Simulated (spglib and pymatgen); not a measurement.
Data:

```
CELL_PARAMETERS angstrom
      8.22704    -3.25569     0.00000
      8.22704     3.25569     0.00000
     -2.38362     0.00000    10.96188
ATOMIC_POSITIONS crystal
  Cs 0.46720 0.91240 0.15220
  Cs 0.91240 0.46720 0.65220
  Cs 0.53120 0.08600 0.84740
  Cs 0.08600 0.53120 0.34740
  Cs 0.25910 0.74630 0.74930
  Cs 0.74630 0.25910 0.24930
  H  0.96730 0.03110 0.50720
  H  0.03110 0.96730 0.00720
  Se 0.90010 0.32770 0.96350
  Se 0.32770 0.90010 0.46350
  Se 0.09950 0.66750 0.03520
  Se 0.66750 0.09950 0.53520
  O  0.92270 0.38510 0.11350
  O  0.38510 0.92270 0.61350
  O  0.07530 0.62030 0.88510
  O  0.62030 0.07530 0.38510
  O  0.13830 0.17510 0.90150
  O  0.17510 0.13830 0.40150
  O  0.86190 0.83170 0.09810
  O  0.83170 0.86190 0.59810
  O  0.85140 0.16920 0.94660
  O  0.16920 0.85140 0.44660
  O  0.16480 0.81820 0.05360
  O  0.81820 0.16480 0.55360
  O  0.69020 0.56000 0.89400
  O  0.56000 0.69020 0.39400
  O  0.31260 0.44200 0.10670
  O  0.44200 0.31260 0.60670
```

Q: Determine the space group and list the independent atoms.

A: Monoclinic, point group m, Pearson symbol mS56; the primitive cell holds 28 atoms. Sites, in one of the equivalent choices of origin:

Space group Cc (No. 9); a = 16.4541 Å, b = 6.5114 Å, c = 11.2180 Å, α = γ = 90.00°, β = 102.27°

```csv
atom,site,symmetry,x,y,z
Cs,4a,1,0.3102,0.2226,0.8478
Cs,4a,1,0.1914,0.2774,0.1526
Cs,4a,1,0.4973,0.2436,0.2507
H,4a,1,0.0008,0.0319,0.4928
Se,4a,1,0.3861,0.7138,0.0365
Se,4a,1,0.1165,0.2160,0.4648
O,4a,1,0.3461,0.2688,0.3865
O,4a,1,0.1522,0.2275,0.6149
O,4a,1,0.3433,0.5184,0.0985
O,4a,1,0.1532,0.0151,0.4019
O,4a,1,0.4897,0.6589,0.0534
O,4a,1,0.0085,0.1733,0.4464
O,4a,1,0.3749,0.0651,0.6060
O,4a,1,0.1227,0.4353,0.3933
```

Coordinates from mp-1226195 of the Materials Project (computed, not measured). Worked out with spglib and pymatgen to 0.01 Å.
